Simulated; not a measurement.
# Quick settings and what they miss: BaSr3 (P1, 4 atoms in the cell)

Self-consistent single point.

```
CELL_PARAMETERS angstrom
      0.00000     4.87503     4.87503
      4.87503     0.00000     4.87503
      4.87503     4.87503     0.00000
ATOMIC_POSITIONS crystal
  Ba 0.00110 0.99601 0.99745
  Sr 0.24686 0.24980 0.25178
  Sr 0.75548 0.75036 0.75047
  Sr 0.49656 0.50382 0.50030
```

Method of the run: PBEsol, PAW files made with PBE (plane waves).

Base settings: basis.ecutwfc = 30.9 Ry; kpoints.mp_grid.grid = 5 5 5; hamiltonian.xc = pbesol; hamiltonian.pseudopotentials = {kind: paw} (the program's default PAW files); scf.occupations.method = fermi_dirac; scf.occupations.width = 0.0073 Ry.

Tight run (finer mesh or higher cutoff; not a proven limit): basis.ecutwfc: 30.9 Ry → 43.4 Ry; kpoints.mp_grid.grid: 5 5 5 → 7 7 7; scf.convergence.dr2_threshold: default (1e-07 eV) → 1e-09 eV. It gave Fermi level (on the code's own zero) 5.08 eV; pressure -0.85 GPa; largest force (vector length) 0.079 eV/Å.

Quick runs, as changes from the base:
- A: the base itself
- B: basis.ecutwfc: 30.9 Ry → 18.4 Ry; kpoints.mp_grid.grid: 5 5 5 → 6 6 6; kpoints.mp_grid.shift: default → 0.5 0.5 0.5
- C: basis.ecutwfc: 30.9 Ry → 15.4 Ry; kpoints.mp_grid.grid: 5 5 5 → 2 2 2; scf.occupations.method: fermi_dirac → methfessel_paxton; scf.occupations.width: 0.0073 Ry → 0.02 Ry
- D: basis.ecutwfc: 30.9 Ry → 15.4 Ry; kpoints.mp_grid.grid: 5 5 5 → 4 4 4; scf.convergence.dr2_threshold: default (1e-07 eV) → 0.001 eV
- E: basis.ecutwfc: 30.9 Ry → 24.6 Ry; kpoints.mp_grid.grid: 5 5 5 → 6 6 6
- F: kpoints.mp_grid.grid: 5 5 5 → 4 4 4; scf.convergence.dr2_threshold: default (1e-07 eV) → 0.001 eV

Energies are extrapolated to zero smearing width, which holds to low order in the width alone.

The count of work is k-points × plane waves × bands × iterations; it is no time. 

Pressures in the table are the program's without its Pulay estimate, at a fixed set of plane waves; the tight run's value above holds the estimate.

The starting cell comes from a database of computed structures (which also holds hypothetical and non-ambient phases and stackings), without a prior relaxation at this level. Its atoms were displaced at random from the sites of space group no. 225.

| run | energy less tight (meV/atom) | pressure less tight (GPa) | largest miss in a force vector (eV/Å) | count of work / tight |
|---|---|---|---|---|
| A | -0.6 | -0.02 | 0.000 | 0.17 |
| B | 73.2 | -1.35 | 0.001 | 0.13 |
| C | 434.2 | -5.67 | 0.017 | 0.0078 |
| D | 350.1 | -4.79 | 0.003 | 0.025 |
| E | 1.4 | -0.04 | 0.000 | 0.21 |
| F | 0.9 | -0.07 | 0.001 | 0.056 |

Among the runs at the tight run's level, the energy misses run from 0.6 to 434.2 meV/atom.

Keys are those of the program.
